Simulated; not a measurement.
# Nb2NOF MXene monolayer in a perpendicular field, part 2 of 2

Aim: how the Nb2NOF MXene monolayer screens a field along its normal, and what the field does to its bands. A positive field points along +c.

Plane-wave DFT, PBE-D3(BJ), built-in PAW (set soft_1); PAW set soft_1.

So far. Step 2 (Relaxing the slab): The lattice constant a goes from 3.079 to 3.141 Å.

## 3. Atoms held, field 0

A sawtooth potential applies the field, turning back in the middle of the vacuum. With the dipole correction the typed value is the field outside the slab. The induced dipole is small, so the SCF threshold is tight.

The cell differs from the one that the last finished run ended in (c 40.227 → 22.728 Å).

input.yaml

```yaml
crystal:
  lattice:
    - [3.1414955952, 0.0, 0.0]
    - [-1.5707477976, 2.7206149913, 0.0]
    - [0.0, 0.0, 22.7281501127]
  atoms:
    - { symbol: F, position: [0.3333333333, 0.6666666667, 0.395984713] }
    - { symbol: Nb, position: [0.6666666667, 0.3333333333, 0.4578797135] }
    - { symbol: "N", position: [0.0, 0.0, 0.5044355484] }
    - { symbol: Nb, position: [0.3333333333, 0.6666666667, 0.557879761] }
    - { symbol: O, position: [0.6666666667, 0.3333333333, 0.604015287] }
kpoints:
  mp_grid: { grid: [18, 18, 1] }
  band_path:
    path: [[0, 0, 0], [0.5, 0, 0], [0.33333333, 0.33333333, 0], [0, 0, 0]]
    npoints: 16
hamiltonian:
  xc: pbe
  dispersion: d3bj
  pseudopotentials: { kind: paw, paw: { folder: soft_1 } }
scf:
  occupations: { method: fermi_dirac, width: 0.02585 }
  convergence: { dr2_threshold: 1.0e-10 }
efield:
  axis: 3
  dipole_correction: true
  ramp_position: 0.97
  ramp_width: 0.06
  amplitude: 0
output:
  dos: { projected: true, e_range: [-6, 5] }
  write_potential: true
  write_density: true
  volumetric_format: npy
  elf: true
```

On the command line:

```sh
dft run input.yaml --threads 2 --pin off --max-ram 3072MiB --backend cpu --events-out ev --progress --plain --runs-dir out
```

Numbers of over 12 decimals in the logs are rounded to 6 here.

Log:

```text
[...]
Crystal: 5 atoms, lattice volume = 194.253 Å³
Basis set: ecut = 420 eV, 3771 PW (Γ)
Bands: 27, of which v1, the nominal top of the filled ones, is band 22 counted from 1 (21 counted from 0)
Symmetry: 6 space group operations
[...]
k-points: 37 of 324 (time reversal used)
[...]
SCF iter   1: F=—  HF=-10876.847179 eV  |F-HF|=—  |Δ(HF+E_count)|=         —  Δρ=1.06e-1  dr2=2.87e1  ethr=3.10e-3  p=0.000 e·Å  D=1.78e-7 V/Å  ΔV_dip=-0.00 eV  dr2_dipole=5.86e-1  V_vac-E_F(+/−)=5.55/5.55 eV  ⟨swp⟩=9.8  Hψ=5821  notcnv=0
efield: sawtooth ramp at fractional position 0.9700 (set: `efield.ramp_position`, or a place that a band, a saddle search or an elastic batch's reference lends), width 0.0600; the density the first Hamiltonian is built on has a dipole p = 0.000 e·Å; the dipole correction subtracts the counter field D = 1.78e-7 V/Å, which shifts the + side's vacuum level by -0.00 eV against the − side's; the planar-averaged density in the ramp window peaks in size at 7.5e-7 e/Å³
[...]
SCF iter   2: F=—  HF=-10878.589186 eV  |F-HF|=—  |Δ(HF+E_count)|=    1.74e0  Δρ=1.68e-1  dr2=9.20e1  ethr=3.10e-3  p=-0.180 e·Å  D=-1.68e-1 V/Å  ΔV_dip=3.81 eV  dr2_dipole=1.14e1  V_vac-E_F(+/−)=6.35/2.53 eV  ⟨swp⟩=7.5  Hψ=3903  notcnv=0  defer=17  recentre
[...]
SCF iter  13: F=-10869.507156 eV  HF=-10869.507156 eV  |F-HF|=2.00e-11  |Δ(HF+E_count)|=  3.95e-10  Δρ=9.26e-8  dr2=2.33e-11  ethr=1.00e-12  p=-0.043 e·Å  D=-4.01e-2 V/Å  ΔV_dip=0.91 eV  dr2_dipole=2.04e-12  V_vac-E_F(+/−)=5.39/4.48 eV  ⟨swp⟩=7.8  Hψ=3340  notcnv=0
SCF 1 converged in 13 iterations: F = -10869.507156 eV  dr2 = 2.33e-11
[...]
NSCF: frozen V_eff on 49 k-points
efield: sawtooth ramp at fractional position 0.9700 (kept from the solve that this one continues, or follows in the run), width 0.0600; the density the first Hamiltonian is built on has a dipole p = -0.043 e·Å; the dipole correction subtracts the counter field D = -4.01e-2 V/Å, which shifts the + side's vacuum level by +0.91 eV against the − side's; the planar-averaged density in the ramp window peaks in size at 5.3e-7 e/Å³
[...]
SCF converged after 13 iterations
Free energy (F): -10869.507156 eV
[...]
Internal energy: -10869.504082 eV  (E = F + TS)
E sigma→0 (E₀):  -10869.505619 eV
Entropy (-TS):   -0.003075 eV (-0.615 meV/atom)
Fermi energy:    1.108011 eV
Dipole field:    D = -0.040097 V/Å  (p = -0.043045 e·Å, saw-weighted, corrected)
Work function:   Φ+ = 5.3931 eV   Φ− = 4.4818 eV
Levels:          The Fermi level and band energies are counted from a zero that moves with the ramp; work functions are not
[...]
--- Band table (eV; the first three rows and the last of 37) ---
  k-point 0: bands = [... 18 lower, -3.4738, -3.4206, -0.4448, -0.4448, 0.7072, 2.2205, 2.2205, 2.3039, ... 1 higher]
  k-point 1: bands = [... 18 lower, -3.5081, -3.2566, -0.4972, -0.3825, 0.6937, 2.0838, 2.2793, 2.5286, ... 1 higher]
  k-point 2: bands = [... 18 lower, -3.5923, -3.1252, -0.6367, -0.2015, 0.6401, 2.0562, 2.4322, 2.7627, ... 1 higher]
  k-point 36: bands = [... 18 lower, -3.5333, -3.4544, 0.1622, 0.3980, 0.8237, 2.5764, 2.9181, 3.4723, ... 1 higher]
```

Wall time 16 s (2 threads of Intel Xeon Platinum 8375C at 2.90GHz (Ice Lake), shared host); peak memory 0.73 GiB; 32 s of CPU time.

This step gave:

| Quantity | Value |
| --- | --- |
| energy at zero smearing | -10869.5056 eV |
| work function, upper face | 5.393 eV |
| work function, lower face | 4.482 eV |
| dipole along the normal | -0.04304 e·Å |
| step between the vacuum levels | 0.9113 eV |

Running mean over a fixed 2.7 Å (it still follows the layers) of the planar mean; the ramp of the sawtooth is left out. Electron's electrostatic potential energy less the Fermi level against z:

z (Å), electron's electrostatic potential energy less the Fermi level (eV) and a bar from the least value:
```
      3.0        4.5 #############################
      3.5        4.5 #############################
      4.0        4.5 #############################
      4.5        4.5 #############################
      5.0        4.5 #############################
      5.5        4.5 #############################
      6.0        4.5 #############################
      6.5        4.5 #############################
      7.0        4.3 ############################
      7.5        3.3 ###########################
      8.0        1.3 ########################
      8.5       -1.1 #####################
      9.0       -5.0 ###############
      9.5       -9.3 #########
     10.0      -12.1 #####
     10.5      -13.2 ###
     11.0      -14.4 ##
     11.5      -15.4 
     12.0      -14.8 #
     12.5      -13.7 ###
     13.0      -11.9 #####
     13.5       -9.1 #########
     14.0       -4.9 ###############
     14.5       -0.5 ######################
     15.0        2.8 ##########################
     15.5        4.8 #############################
     16.0        5.3 ##############################
     16.5        5.4 ##############################
     17.0        5.4 ##############################
     17.5        5.4 ##############################
     18.0        5.4 ##############################
     18.5        5.4 ##############################
     19.0        5.4 ##############################
     19.5        5.4 ##############################
```

The density of states has structure finer than the step of the table below, so its rows give means over 0.2 eV, whole bins alone (the curve runs from -6 to 1.53 eV). Peaks (eV: height): -5.67: 3.83, -4.84: 16.6, -4.46: 11.1, -4.18: 6.51, -2.39: 4.29, 1.20: 7.75, 1.44: 13.3.

Density of states against energy, zero at the Fermi level; means over each step:

```tsv
energy (eV)	density of states (states/eV a cell)
-5.8	2.34
-5.6	2.63
-5.4	1.08
-5.2	0.296
-5.0	0.852
-4.8	8.52
-4.6	3.45
-4.4	4.62
-4.2	2.53
-4.0	0
-3.8	0
-3.6	0
-3.4	0
-3.2	0
-3.0	0
-2.8	0
-2.6	0
-2.4	1.74
-2.2	2.21
-2.0	2.09
-1.8	2.26
-1.6	1.10
-1.4	1.45
-1.2	1.62
-1.0	1.19
-0.8	1.01
-0.6	1.16
-0.4	2.05
-0.2	1.29
0.0	1.31
0.2	1.20
0.4	1.23
0.6	1.35
0.8	1.73
1.0	4.05
1.2	5.24
1.4	5.80
```

Projected DOS per atom over height of the atomic layer and energy from the Fermi level. Layers: F Nb N Nb O from below.

Ten even steps from '_' (0.00 states/eV) to '@' (4.17 states/eV), each cell a mean:
```
__==..++__
__==__==__
__..__..__
__..______
__..______
__::__..__
__..______
__..______
__..__..__
__..__..__
__::__....
__..____..
__________
__________
__________
__________
________..
____..__**
____..::@@
__________
________..
______..::
```
Columns: height of the atomic layer (Å) from 9 to 13.7 (not evenly spaced); rows upwards: energy from the Fermi level (eV) from -5.96 to 1.51.

Electronic bands along the path, in eV, zero at the Fermi level:

```tsv
point	band 19	band 20	band 21	band 22	band 23	band 24	band 25	band 26
Γ	-4.58	-4.53	-1.55	-1.55	-0.40	1.11	1.11	1.20
halfway	-4.85	-4.33	-2.20	-0.43	-0.37	1.14	1.73	1.86
M	-4.93	-4.61	-2.42	0.98	1.16	1.27	1.99	2.37
halfway	-4.82	-4.44	-2.06	0.27	0.52	1.38	1.99	2.28
K	-4.64	-4.56	-0.95	-0.71	-0.28	1.47	1.81	2.36
halfway	-4.88	-4.27	-1.76	-1.46	0.63	1.51	1.57	1.82
Γ	-4.58	-4.53	-1.55	-1.55	-0.40	1.11	1.11	1.20
```

ELF in the ca plane at fractional y = 0.333, with atoms of Nb and O within 0.2 Å of it. It is the smooth field of the valence electrons, not physical close to the nuclei.

Values, 5 rows by 16 columns, each cell a mean:
```
0.00 0.00 0.00 0.00 0.00 0.00 0.03 0.09 0.52 0.43 0.22 0.38 0.75 0.36 0.02 0.00
0.00 0.00 0.00 0.00 0.00 0.00 0.00 0.11 0.57 0.55 0.19 0.56 0.66 0.52 0.04 0.00
0.00 0.00 0.00 0.00 0.00 0.00 0.03 0.11 0.52 0.43 0.22 0.39 0.74 0.36 0.02 0.00
0.00 0.00 0.00 0.00 0.00 0.01 0.16 0.41 0.16 0.35 0.28 0.26 0.21 0.06 0.00 0.00
0.00 0.00 0.00 0.00 0.00 0.01 0.17 0.42 0.15 0.36 0.29 0.24 0.19 0.05 0.00 0.00
```
Columns run along c (16.0 Å, from fractional 0.07 to 0.78 of the cell), rows up along a (3.1 Å). Atoms in or near the plane, at fractional coordinates: Nb at (0.46, 0.67), O at (0.60, 0.67).

Valence density in the ca plane at fractional y = 0.333, with atoms of Nb and O within 0.2 Å of it. It is the smooth field of the valence electrons, not physical close to the nuclei.

Ten steps, logarithmic in the rise over the least value, from '0' (0.0 e/Å³) to '9' (7.5 e/Å³), each cell a mean:
```
00000000000000000001124676533334555310000000
00000000000000000000136898643234788520000000
00000000000000000000137899743235899631000000
00000000000000000000136888643234787520000000
00000000000000000001223566433334454310000000
00000000000000000012332333444454332100000000
00000000000000000012332233444455321000000000
00000000000000000012332334444444332100000000
```
Columns run along c (16.0 Å, from fractional 0.07 to 0.78 of the cell), rows up along a (3.1 Å). Atoms in or near the plane, at fractional coordinates: Nb at (0.46, 0.67), O at (0.60, 0.67).

Electrostatic potential energy in the ca plane at fractional y = 0.333, with atoms of Nb and O within 0.2 Å of it. With pseudopotentials it is smooth inside the atoms' cores, unlike the true potential.

Ten even steps from '0' (-46 eV) to '9' (6 eV), each cell a mean:
```
99999999999999999999986313688877778999999999
99999999999999999999873000278888412799999999
99999999999999999999871000168887201699999999
99999999999999999999873000278888423899999999
99999999999999999999986434688777878999999999
99999999999999999999988777887655789999999999
99999999999999999999998888887645689999999999
99999999999999999999988777888766789999999999
```
Columns run along c (16.0 Å, from fractional 0.07 to 0.78 of the cell; values clipped at the 3rd and 97th percentile), rows up along a (3.1 Å). Atoms in or near the plane, at fractional coordinates: Nb at (0.46, 0.67), O at (0.60, 0.67).

The work function of the upper face is 5.39 eV.

## 4. Single point, field 0.1 V/Å

Changes to input.yaml since step 3:

```diff
@@ -26,7 +26,6 @@
   dipole_correction: true
-  ramp_position: 0.97
-  ramp_width: 0.06
-  amplitude: 0
+  ramp_position: 0.934
+  ramp_width: 0.132
+  amplitude: 0.1
 output:
-  dos: { projected: true, e_range: [-6, 5] }
   write_potential: true
@@ -34,2 +33 @@
   volumetric_format: npy
-  elf: true
```

Log:

```text
[...]
Crystal: 5 atoms, lattice volume = 194.253 Å³
Basis set: ecut = 420 eV, 3771 PW (Γ)
Bands: 27, of which v1, the nominal top of the filled ones, is band 22 counted from 1 (21 counted from 0)
Symmetry: 6 space group operations
[...]
k-points: 37 of 324 (time reversal used)
[...]
k-point 0: bands = [... 18 lower, -3.4561, -3.3966, -0.4308, -0.4308, 0.7200, 2.2338, 2.2338, 2.3156, ... 1 higher]
  k-point 1: bands = [... 18 lower, -3.4901, -3.2344, -0.4833, -0.3686, 0.7072, 2.0950, 2.2927, 2.5426, ... 1 higher]
  k-point 2: bands = [... 18 lower, -3.5733, -3.1025, -0.6230, -0.1880, 0.6539, 2.0668, 2.4458, 2.7778, ... 1 higher]
  k-point 36: bands = [... 18 lower, -3.5046, -3.4275, 0.1740, 0.4089, 0.8379, 2.5915, 2.9308, 3.4855, ... 1 higher]
[key lines of the parts left out:]
SCF converged after 12 iterations
Free energy (F): -10869.504124 eV
Fermi energy:    1.119911 eV
Dipole field:    D = -0.016404 V/Å  (p = -0.017610 e·Å, saw-weighted, corrected)
```

Elapsed: 15 s, on 2 threads; peak memory 0.65 GiB.

The dipole is -0.0176 e·Å, 0.0254 e·Å from its value without field.

## 5. Single point, field -0.1 V/Å

Changes to input.yaml since step 4:

```diff
@@ -28,3 +28,3 @@
   ramp_width: 0.132
-  amplitude: 0.1
+  amplitude: -0.1
 output:
```

Log:

```text
[...]
Crystal: 5 atoms, lattice volume = 194.253 Å³
Basis set: ecut = 420 eV, 3771 PW (Γ)
Bands: 27, of which v1, the nominal top of the filled ones, is band 22 counted from 1 (21 counted from 0)
Symmetry: 6 space group operations
[...]
k-points: 37 of 324 (time reversal used)
[...]
k-point 0: bands = [... 18 lower, -3.4918, -3.4450, -0.4593, -0.4593, 0.6939, 2.2067, 2.2067, 2.2916, ... 1 higher]
  k-point 1: bands = [... 18 lower, -3.5265, -3.2790, -0.5114, -0.3968, 0.6797, 2.0722, 2.2654, 2.5142, ... 1 higher]
  k-point 2: bands = [... 18 lower, -3.6116, -3.1483, -0.6509, -0.2154, 0.6258, 2.0451, 2.4183, 2.7471, ... 1 higher]
  k-point 36: bands = [... 18 lower, -3.5626, -3.4818, 0.1501, 0.3865, 0.8091, 2.5608, 2.9049, 3.4587, ... 1 higher]
[key lines of the parts left out:]
SCF converged after 13 iterations
Free energy (F): -10869.512732 eV
Fermi energy:    1.095660 eV
Dipole field:    D = -0.063792 V/Å  (p = -0.068481 e·Å, saw-weighted, corrected)
```

The job ended after 15 s (2 threads; peak memory 0.66 GiB; 30 s of CPU time).

The dipole is -0.0685 e·Å, -0.0254 e·Å from its value without field.

## 6. Response, atoms held

This step: plane-wave DFT, PBE-D3(BJ), built-in PAW (set soft_1); response to a field along the normal, atoms held; PAW set soft_1.

The dipoles give the slope, and the difference of two potentials shows where the field is screened.

Numbers from this step:

```yaml
equivalent_conductor_thickness_p_eps_0ae: 5.385 Å
distance_between_the_outer_atoms: 4.728 Å
```

Dipole of the cell against applied field:

```tsv
applied field (V/Å)	dipole of the cell (e·Å)
-0.1000	-0.0685
0.0000	-0.0430
0.1000	-0.0176
```

Local field over the applied field, running mean. From the potentials at -0.1 and 0.1 V/Å; running mean over 2.5 Å. Local field over applied field against z:

z (Å), local field over applied field and a bar:
```
     4.12      1.000 ##############################
     4.55      1.000 ##############################
     4.97      1.000 ##############################
     5.26      0.999 ##############################
     5.68      0.998 ##############################
     6.11      0.995 ##############################
     6.53      0.984 ##############################
     6.82      0.968 #############################
     7.24      0.918 ###########################
     7.67      0.831 #########################
     8.10      0.720 #####################
     8.38      0.636 ###################
     8.81      0.507 ###############
     9.23      0.372 ###########
     9.66      0.248 #######
     9.94      0.183 #####
    10.37      0.107 ###
    10.80      0.058 #
    11.22      0.026 
    11.51      0.014 
    11.93      0.015 
    12.36      0.038 #
    12.78      0.090 ##
    13.07      0.141 ####
    13.49      0.249 #######
    13.92      0.386 ###########
    14.35      0.535 ################
    14.63      0.636 ###################
    15.06      0.771 #######################
    15.48      0.881 ##########################
    15.91      0.949 ############################
    16.19      0.973 #############################
    16.62      0.990 ##############################
    17.05      0.997 ##############################
    17.47      0.999 ##############################
    17.76      0.999 ##############################
    18.18      1.000 ##############################
    18.61      1.000 ##############################
```

The induced electron density oscillates, so the rows of the table below give means over windows of 0.5 Å about each position, cut where the curve ends. Its maxima inside the range that stand out by 2 % of the span (Å: e/Å³ per V/Å): 8.38: 0.00327, 9.09: 0.00204, 10.23: 0.00147, 12.36: -1.3e-4, 13.07: -1.2e-4, 13.78: -0.00172. Its minima: 8.95: 0.00157, 9.52: 5.9e-4, 11.93: -5.7e-4, 12.64: -5.4e-4, 13.49: -0.00216, 14.35: -0.00367.

Electrons, planar mean, per unit field. Table of induced electron density by z; means over each step:

z (Å), induced electron density (e/Å³ per V/Å) and a bar from the least value:
```
      4.5    0.00000 ################
      5.0    0.00000 ################
      5.5    0.00000 ################
      6.0    0.00002 ################
      6.5    0.00006 ################
      7.0    0.00021 #################
      7.5    0.00073 ####################
      8.0    0.00202 ##########################
      8.5    0.00285 ##############################
      9.0    0.00180 #########################
      9.5    0.00092 #####################
     10.0    0.00117 ######################
     10.5    0.00109 #####################
     11.0    0.00054 ###################
     11.5   -0.00025 ###############
     12.0   -0.00043 ##############
     12.5   -0.00033 ##############
     13.0   -0.00035 ##############
     13.5   -0.00178 #######
     14.0   -0.00243 ####
     14.5   -0.00327 
     15.0   -0.00170 ########
     15.5   -0.00061 #############
     16.0   -0.00019 ###############
     16.5   -0.00005 ################
     17.0   -0.00001 ################
     17.5    0.00000 ################
     18.0    0.00000 ################
     18.5    0.00000 ################
```

By hand: between -0.1 and 0.1 V/Å the dipole changes by 0.05087 e·Å, a slope of 0.2544 e·Å²/V. A perfect conductor of thickness t has p = ε₀AEt, so t = 180.95 × 0.2544 / 8.547 = 5.39 Å (e/ε₀ = 180.95 V·Å, A in Å²).

The induced dipole is that of a conductor 5.39 Å thick.

## 7. Results

| Item | Value |
| --- | --- |
| gap without field | none |
| work function, upper face | 5.39 eV |
| step between the vacuum levels | 0.911 eV |
| equivalent conductor thickness, atoms held | 5.39 Å |

In words: The induced dipole equals that of a perfect conductor 5.39 Å thick, while the outer atoms lie 4.73 Å apart. The two faces differ: the vacuum level above lies 0.91 eV higher than the one below. There is no gap over 0.03 eV, with or without the field. The main runs have no spin polarisation; a magnetic state could lie lower and would change these results. Spin-orbit coupling is left out. The MXene's terminations sit over the metal atoms of its far layer; the site over carbon or nitrogen, which some compounds prefer, was not run.

[Logs are printed without paths, hosts, clocks, repeated set-up lines and the standing remarks that a program may print on its own settings, such as how far it seeks lower states.]

[Hosts, paths, dates, database ids (printed as entryN), source tags and the programs' standing remarks are cut or masked in the printed files.]

[Maps of the electrostatic potential energy from the program leave out the sawtooth potential of an applied field or a dipole correction, so their vacuum need not be flat; planar profiles and work functions include it.]

[The density of states shown here was stored with 400 of the rows of the run's finer table, so its peaks can read low, often by over a quarter, or be missed, and its means over a window can be off by a tenth or more.]
